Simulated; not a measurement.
Trial structure: [Al(Me)2(OSiH3)]+ (intended: bonds 2 Al–C, 1 Al–O, 6 C–H, 3 H–Si, 1 O–Si), all coordinates scaled by 0.88.

```xyz
14

Al     0.0840     0.4395     0.2503
C      1.4259     1.4591    -0.2421
H      2.2771     1.0511    -0.0491
H      1.4146     2.3088     0.2085
H      1.4194     1.6323    -1.1886
C     -1.0144     0.6841     1.5990
H     -1.5819    -0.0837     1.7242
H     -1.5902     1.4435     1.4720
H     -0.5500     0.8371     2.4278
O     -0.1501    -0.7881    -0.5494
Si    -0.3850    -2.0028    -1.2691
H     -1.4781    -2.5133    -0.8145
H      0.6219    -2.7760    -1.0551
H     -0.4931    -1.6916    -2.5138
```
Charge +1, spin multiplicity 2.

Q: Where does a relaxation with PBE0/def2-TZVP, unrestricted take it?

A: After 31 energy evaluations the energy has fallen by 162.9 kcal/mol and the intended bonds are there. The end point (C1): very flat minimum (lowest mode 5i cm⁻¹; its symmetry is not resolved).

Final geometry:
```xyz
14

Al    -0.0481     0.2983     0.2910
C      1.4702     1.6651    -0.1454
H      2.3244     0.9971    -0.0126
H      1.4177     2.5070     0.5367
H      1.1939     1.8724    -1.1820
C     -1.0119     1.0384     1.8626
H     -1.7702     0.2674     2.0334
H     -1.4444     1.9993     1.5854
H     -0.3120     1.1310     2.6924
O     -0.2048    -1.0435    -0.6303
Si    -0.3694    -2.4138    -1.5729
H     -1.6194    -3.0840    -1.1502
H      0.8153    -3.2635    -1.3257
H     -0.4413    -1.9711    -2.9824
```

At the end point <S²> = 0.76. Bonds are judged by distance (1.2 times the sum of covalent radii, 1.32 for bridging hydrogen, 1.5 where pieces are held stiffly; atoms across a flat four-ring of two O, N, S or halogen bridges, and doubly bridged s-block atoms, are not joined).
